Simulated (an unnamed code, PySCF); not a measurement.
Reaction (SMILES): [AlH2] (AlH2) → [AlH2] (AlH2) as singlet, charge +1 + e-
Each molecule is optimised on its own at B3LYP-D3(BJ)/def2-TZVP (unnamed code). A spin state is the lowest found, not a proven ground state.

Quantity: adiabatic ionisation energy (0 K, with B3LYP-D3(BJ) harmonic zero-point energies from PySCF), in eV. Valence correlation only, unless marked. Open shells are spin-unrestricted. No spin-orbit coupling. No relativistic terms. CBS marks a two-point X^-3 extrapolation of the correlation energy; Hartree-Fock from the larger set (for Q and 5 zeta extrapolated as (X+1)exp(-9√X)).

```
level                                        program  adiabatic ionisation energy (eV)
------------------------------------  --------------  --------------------------------
HF/def2-TZVPD                                  PySCF                              6.79
HF/def2-QZVPP                                unnamed                              6.81
BP86-D3(BJ)/def2-TZVPD                 PySCF + dftd3                              7.29
TPSS/def2-TZVPD                                PySCF                              7.23
PBE0-D4/def2-TZVPD                   unnamed + dftd4                              7.23
RI-MP2/CBS(cc-pV(T+d)Z,cc-pV(Q+d)Z)          unnamed                              7.03
CCSD/STO-3G                                  unnamed                              2.55
CCSD/6-31G                                   unnamed                              6.64
CCSD(T)/def2-TZVPP                           unnamed                              7.07
CCSD(T)/CBS(cc-pV(Q+d)Z,cc-pV(5+d)Z)         unnamed                              7.10
```
